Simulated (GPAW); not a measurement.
**MnCo3Si4 (B20 Mn1Co3Si4): which magnetic order is lowest**

Wanted: the moments of MnCo3Si4 (B20 Mn1Co3Si4) and the energy of each order that was tried.

Method: PBE; plane waves with GPAW's PAW setups, scalar-relativistic, in GPAW 26.7.0.

## (1) The structure

The structure is trigonal, space group R3 (No. 146). The conventional cell has a = 6.326 Å, b = 6.326 Å, c = 7.747 Å, α = 90.00°, β = 90.00°, γ = 120.00°. Nearest to Co lie 7 Si at 2.30 to 2.47 Å. Mn has 7 Si at 2.30 to 2.47 Å nearest. Nearest to Si lie 5 Co at 2.30 to 2.47 Å and 2 Mn at 2.36 to 2.47 Å. Nearest to Si lie 1 Mn at 2.30 Å and 6 Co at 2.36 to 2.47 Å. B20 cell with ordered substitution, parameters interpolated between typed end members, not relaxed. Farther neighbours are not listed.

Structure file:

```cif
data_structure
_symmetry_space_group_name_H-M 'P 1'
_symmetry_Int_Tables_number 1
_cell_length_a 4.4730
_cell_length_b 4.4730
_cell_length_c 4.4730
_cell_angle_alpha 90.000
_cell_angle_beta 90.000
_cell_angle_gamma 90.000
_cell_volume 89.49
loop_
_atom_site_label
_atom_site_type_symbol
_atom_site_fract_x
_atom_site_fract_y
_atom_site_fract_z
_atom_site_occupancy
Co1 Co 0.14150 0.14150 0.14150 1
Co2 Co 0.35850 0.85850 0.64150 1
Co3 Co 0.85850 0.64150 0.35850 1
Mn4 Mn 0.64150 0.35850 0.85850 1
Si5 Si 0.84425 0.84425 0.84425 1
Si6 Si 0.65575 0.15575 0.34425 1
Si7 Si 0.15575 0.34425 0.65575 1
Si8 Si 0.34425 0.65575 0.15575 1
```

The cell is a made-up one and need not be a known phase.

## (2) Start 1: ferro ++++

The parallel start comes first: it fits the smallest cell, keeps the most symmetry and shows whether parallel moments form.

The input, order1.py:

```python
import json
import numpy as np
from ase import Atoms
from ase.parallel import paropen, parprint
from gpaw import GPAW

atoms = Atoms(['Co', 'Co', 'Co', 'Mn', 'Si', 'Si', 'Si', 'Si'],
    cell=[[4.473, 0.0, 0.0],
         [0.0, 4.473, 0.0],
         [0.0, 0.0, 4.473]],
    scaled_positions=[[0.1415, 0.1415, 0.1415],
         [0.3585, 0.8585, 0.6415],
         [0.8585, 0.6415, 0.3585],
         [0.6415, 0.3585, 0.8585],
         [0.84425, 0.84425, 0.84425],
         [0.65575, 0.15575, 0.34425],
         [0.15575, 0.34425, 0.65575],
         [0.34425, 0.65575, 0.15575]],
    pbc=True,
    magmoms=[1.0, 1.0, 1.0, 2.0, 0.0, 0.0, 0.0, 0.0])
atoms.calc = GPAW(mode={'name': 'pw', 'ecut': 450},
    xc='PBE',
    kpts={'size': (10, 10, 10), 'gamma': True},
    occupations={'name': 'fermi-dirac', 'width': 0.05},
    convergence={'density': 1e-05, 'energy': 1e-05},
    maxiter=200,
    mixer={'name': 'pulay', 'beta': 0.05, 'nmaxold': 8, 'weight': 50},
    symmetry={'tolerance': 1e-4},
    txt='order1.txt')
e = atoms.get_potential_energy(force_consistent=True)
res = {'free_energy': e, 'energy_sigma0': atoms.get_potential_energy(), 'fermi_energy': atoms.calc.get_fermi_level()}
res['moments'] = atoms.get_magnetic_moments().tolist()
res['total'] = atoms.get_magnetic_moment()
parprint('site moments (muB):', np.round(res['moments'], 3))
parprint(f"total moment: {res['total']:.3f} muB")
parprint(f'free energy: {e:.6f} eV')
atoms.calc.write('order1.gpw')
with paropen('results.json', 'w') as f:
    json.dump(res, f)
```

Launch:

```bash
$ OMP_NUM_THREADS=1 mpirun -n 4 gpaw python order1.py > order1.log
```

Numbers of over 12 decimals in the logs are rounded to 6 here.

The log of the run:

```text
site moments (muB): [ 0.395  0.395  0.395  0.798 -0.017 -0.017 -0.017 -0.018]
total moment: 1.873 muB
free energy: -59.767386 eV

--- order1.txt ---
Input parameters:
  mode=PW(ecut=450),
  convergence={'density': 1e-05, 'energy': 1e-05},
  kpts=MonkhorstPack(size=(10, 10, 10), gamma=True),
  maxiter=200,
  mixer=Pulay(name='pulay', nmaxold=8, beta=0.05, weight=50, sigma=0.015, g_ss=None),
  occupations=Occupations(name='fermi-dirac', width=0.05),
  symmetry=Symmetry(tolerance=0.0001),
  xc=XC(name='PBE')

Diagonalizing LCAO Hamiltonian
Converting LCAO to pw mode
    .----------.
   /|        Si|
  / |   Co     |
 *  |    Mn    |
 |  Si      Co |
 |  .--Si------.
 | /     Si   /
 |/Co        /
 *----------*

Atoms  # Å, Bohr magnetons
|   | symbol |        x |        y |        z |    initial magnetic moments |
|---|--------|----------|----------|----------|-----------------------------|
| 0 |     Co | 0.632929 | 0.632929 | 0.632929 | ( 0.0000,  0.0000,  1.0000) |
| 1 |     Co | 1.603570 | 3.840070 | 2.869429 | ( 0.0000,  0.0000,  1.0000) |
| 2 |     Co | 3.840070 | 2.869429 | 1.603570 | ( 0.0000,  0.0000,  1.0000) |
| 3 |     Mn | 2.869429 | 1.603570 | 3.840070 | ( 0.0000,  0.0000,  2.0000) |
| 4 |     Si | 3.776330 | 3.776330 | 3.776330 | ( 0.0000,  0.0000,  0.0000) |
| 5 |     Si | 2.933170 | 0.696670 | 1.539830 | ( 0.0000,  0.0000,  0.0000) |
| 6 |     Si | 0.696670 | 1.539830 | 2.933170 | ( 0.0000,  0.0000,  0.0000) |
| 7 |     Si | 1.539830 | 2.933170 | 0.696670 | ( 0.0000,  0.0000,  0.0000) |

Unit cell  # Å
| periodic |        x |        y |        z |  lengths |    angles |
|----------|----------|----------|----------|----------|-----------|
|      yes | 4.473000 | 0.000000 | 0.000000 | 4.473000 | 90.000000 |
|      yes | 0.000000 | 4.473000 | 0.000000 | 4.473000 | 90.000000 |
|      yes | 0.000000 | 0.000000 | 4.473000 | 4.473000 | 90.000000 |

Number of symmetries: 1

BZ-sampling:
  Number of BZ points: 1000
  Number of IBZ points: 504

  Monkhorst-Pack size: [10, 10, 10]
  Monkhorst-Pack shift: [0.05, 0.05, 0.05]

K-points  # in reciprocal-cell coordinates
|     |                                coordinates |     weight |
|-----|--------------------------------------------|------------|
|   0 | (  0.00000000,   0.00000000,   0.00000000) | 0.00100000 |
|   1 | (  0.00000000,   0.00000000,   0.10000000) | 0.00200000 |
|   2 | (  0.00000000,   0.00000000,   0.20000000) | 0.00200000 |
|   3 | (  0.00000000,   0.00000000,   0.30000000) | 0.00200000 |
|   4 | (  0.00000000,   0.00000000,   0.40000000) | 0.00200000 |
|   5 | (  0.00000000,   0.00000000,   0.50000000) | 0.00100000 |
|   6 | (  0.00000000,   0.10000000,  -0.40000000) | 0.00200000 |
|   7 | (  0.00000000,   0.10000000,  -0.30000000) | 0.00200000 |
|   8 | (  0.00000000,   0.10000000,  -0.20000000) | 0.00200000 |
|   9 | (  0.00000000,   0.10000000,  -0.10000000) | 0.00200000 |
| ... |                                            |            |
| 503 | (  0.50000000,   0.50000000,   0.50000000) | 0.00100000 |

Plane wave coefficients: 1960
Cutoff: 450.000000 eV

Spin-components: 2 (collinear spins)
Bands:           42
Projectors:      44
Spin-degeneracy: 1
Datatype:        complex128

Parallelization:
  kpt:    4
  domain: 1
  band:   1

Density:
  Valence electrons: 58.0
  Components: 2
  Grid points: [24 24 24]
  Charge: 0.0  # |e|

Potential:
  Grid points: [24 24 24]

species:
  Co:
    name:    Cobalt
    Z:       27.0
    valence: 9
    core:    18
    charge:  0.0  # [|e|]
    compensation charges:
      type: gauss
      rc: 0.32  # [Å]
      lmax: 2
    cutoffs:
      filter: 1.87  # [Å]
      core: 2.55  # [Å]
    projectors
    | kind |    occ | energy [eV] | rcut [Å] |
    |------|--------|-------------|----------|
    |   4s |  2.000 |      -5.469 |    1.005 |
    |   4p |  0.000 |      -1.277 |    1.058 |
    |   3d |  7.000 |      -8.205 |    1.005 |
    |    s |        |      21.742 |    1.005 |
    |    p |        |      25.934 |    1.058 |
    |    d |        |      19.007 |    1.005 |

    Using partial waves for Co as LCAO basis

  Mn:
    name:    Manganese
    Z:       25.0
    valence: 15
    core:    10
    charge:  0.0  # [|e|]
    compensation charges:
      type: gauss
      rc: 0.38  # [Å]
      lmax: 2
    cutoffs:
      filter: 2.14  # [Å]
      core: 0.86  # [Å]
    projectors
    | kind |    occ | energy [eV] | rcut [Å] |
    |------|--------|-------------|----------|
    |   3s |  2.000 |     -85.859 |    1.275 |
    |   4s |  2.000 |      -5.106 |    1.275 |
    |   3p |  6.000 |     -54.597 |    1.281 |
    |   4p |  0.000 |      -1.371 |    1.281 |
    |   3d |  5.000 |      -6.771 |    1.138 |
    |    d |        |      20.441 |    1.138 |

    Using partial waves for Mn as LCAO basis

  Si:
    name:    Silicon
    Z:       14.0
    valence: 4
    core:    10
    charge:  0.0  # [|e|]
    compensation charges:
      type: gauss
      rc: 0.33  # [Å]
      lmax: 2
    cutoffs:
      filter: 1.86  # [Å]
      core: 2.06  # [Å]
    projectors
    | kind |    occ | energy [eV] | rcut [Å] |
    |------|--------|-------------|----------|
    |   3s |  2.000 |     -10.812 |    1.058 |
    |   3p |  2.000 |      -4.081 |    1.058 |
    |    s |        |      16.399 |    1.058 |
    |    p |        |      23.130 |    1.058 |
    |    d |        |       0.000 |    1.058 |

    Using partial waves for Si as LCAO basis

Reference energy: -176767.594791  # eV

eigensolver:
  PPCG
  Converge bands: occupied
  niter=2

density mixing:
  Pulay-Mixer
  Linear mixing parameters: 0.05
  Old densities: 8
  Fourier metric: weight=50, sigma=0.015

occupation numbers:
  Fermi-Dirac:
    width: 0.0500  # eV

poisson solver:
  ecut: 3600.000000  # eV

xc functional:
  name: PBE with 2 nearest neighbor stencil

convergence criteria:
- Maximum integral of absolute [dens]ity change: 1e-05 electrons / valence electron
- Maximum [total energy] change in last 3 cyles: 1e-05 eV / valence electron
- Maximum integral of absolute [eigenst]ate change: 4e-08 eV^2 / valence electron
maximum number of iterations: 200

SCF iterations
|iter     |      energy | eigst |  dens |  magmom |
|---------|-------------|-------|-------|---------|
|iter:   1|       0s |  -59.832457 | +0.69 |       |  +5.0104|
|iter:   2|      32s |  -59.851357 | -0.96 | -0.93 |  +4.8783|
|iter:   3|      64s |  -59.681700 | -1.87 | -1.02 |  +4.6611|
|iter:   4|      95s |  -59.607224 | -2.28 | -1.08 |  +4.3784|
|iter:   5|     128s |  -59.735737 | -1.61 | -1.14 |  +3.1845|
|iter:   6|     162s |  -60.236993 | -1.07 | -1.40 |  +2.5756|
|iter:   7|     197s |  -59.790545 | -1.73 | -1.28 |  +2.3164|
|iter:   8|     233s |  -59.741657 | -2.51 | -1.66 |  +2.2458|
|iter:   9|     266s |  -59.789623 | -2.71 | -1.94 |  +2.1449|
|iter:  10|     298s |  -59.743933 | -2.41 | -1.73 |  +1.9953|
[... 17 iterations left out ...]
|iter:  28|     887s |  -59.748872c| -7.79c| -4.17 |  +1.8704|
|iter:  29|     921s |  -59.748903c| -7.29 | -4.19 |  +1.8710|
|iter:  30|     944s |  -59.748912c| -7.63c| -4.47 |  +1.8713|
|iter:  31|     962s |  -59.748928c| -7.48c| -4.49 |  +1.8720|
|iter:  32|     978s |  -59.748933c| -7.89c| -4.61 |  +1.8725|
|iter:  33|     993s |  -59.748934c| -8.33c| -4.70 |  +1.8726|
|iter:  34|    1008s |  -59.748942c| -7.85c| -4.71 |  +1.8730|
|iter:  35|    1023s |  -59.748943c| -8.10c| -4.89 |  +1.8731|
|iter:  36|    1038s |  -59.748947c| -8.26c| -4.97 |  +1.8734|
|iter:  37|    1053s |  -59.748947c| -8.57c| -5.14c|  +1.8734|

Converged in 37 steps
Energy contributions relative to reference atoms: (reference = -176767.594791)

Energy contributions:
  Kinetic:          47.931035
  Coulomb:         -33.742218
  Zero:              0.973887
  External:          0.000000
  Xc:              -74.893212
  Entropy:          -0.036879
  Spinorbit:         0.000000
  ----------------------------
  Free energy:     -59.767386
  Extrapolated:    -59.748947

dipole moment: (-0.029603, 0.029568, 0.086794)  # |e|*Ang

Total magnetic moment: (0.000000, 0.000000, 1.873391)

Local magnetic moments
|        x |        y |         z |
|----------|----------|-----------|
| 0.000000 | 0.000000 |  0.394746 |  # Co   0
| 0.000000 | 0.000000 |  0.394746 |  # Co   1
| 0.000000 | 0.000000 |  0.394746 |  # Co   2
| 0.000000 | 0.000000 |  0.797582 |  # Mn   3
| 0.000000 | 0.000000 | -0.016682 |  # Si   4
| 0.000000 | 0.000000 | -0.016682 |  # Si   5
| 0.000000 | 0.000000 | -0.016682 |  # Si   6
| 0.000000 | 0.000000 | -0.017821 |  # Si   7

Fermi level: 11.419
Eigenvalues  # (at kpt = [0.000, 0.000, 0.000])
| band index |      eig [eV] | occ [0-1] |      eig [eV] | occ [0-1] |
|------------|---------------|-----------|---------------|-----------|
|          0 |       -67.676 |     1.000 |       -66.799 |     1.000 |
|        ... |               |           |               |           |
|         21 |         9.141 |     1.000 |         9.451 |     1.000 |
|         22 |         9.141 |     1.000 |         9.451 |     1.000 |
|         23 |        10.362 |     1.000 |        10.647 |     1.000 |
|         24 |        10.362 |     1.000 |        10.647 |     1.000 |
|         25 |        10.488 |     1.000 |        10.828 |     1.000 |
|         26 |        10.824 |     1.000 |        11.309 |     0.901 |
|         27 |        10.824 |     1.000 |        11.309 |     0.901 |
|         28 |        11.115 |     0.998 |        11.597 |     0.028 |
|         29 |        11.555 |     0.062 |        12.141 |     0.000 |
|         30 |        11.555 |     0.062 |        12.141 |     0.000 |
|         31 |        13.752 |     0.000 |        13.949 |     0.000 |
|         32 |        13.752 |     0.000 |        13.949 |     0.000 |
|         33 |        14.134 |     0.000 |        14.381 |     0.000 |
|         34 |        14.414 |     0.000 |        14.791 |     0.000 |
|         35 |        14.414 |     0.000 |        14.791 |     0.000 |
|        ... |               |           |               |           |
|         41 |        17.802 |     0.000 |        17.959 |     0.000 |

No gap
No difference between direct/indirect transitions
```

Elapsed: 18 min, on 4 MPI ranks of Arm Neoverse V2, shared host; peak memory 2.5 GiB; 74 min of CPU time.

Spin moment in the augmentation sphere by atom:

```tsv
atom	spin moment in the augmentation sphere (μB)
Co1	0.395
Co2	0.395
Co3	0.395
Mn4	0.798
Si5	-0.017
Si6	-0.017
Si7	-0.017
Si8	-0.018
```

Read from the output:

* magnetization: 1.873 μB
* final state: ferromagnetic

After 37 cycles the largest moment stands at 0.798 μB.

(Part 1 of 2 ends here.)

[Logs and program files are shortened in this print: banners, set-up blocks, solver, clock and traceback lines can be left out without a mark of their own.]

[Logs are printed without paths, hosts, clocks, repeated set-up lines and the standing remarks that a program may print on its own settings, such as how far it seeks lower states.]

[Hosts, paths, dates, database ids (printed as entryN), source tags and the programs' standing remarks are cut or masked in the printed files.]

[Where a cell is said to come from a database of computed structures, the database is the Materials Project.]
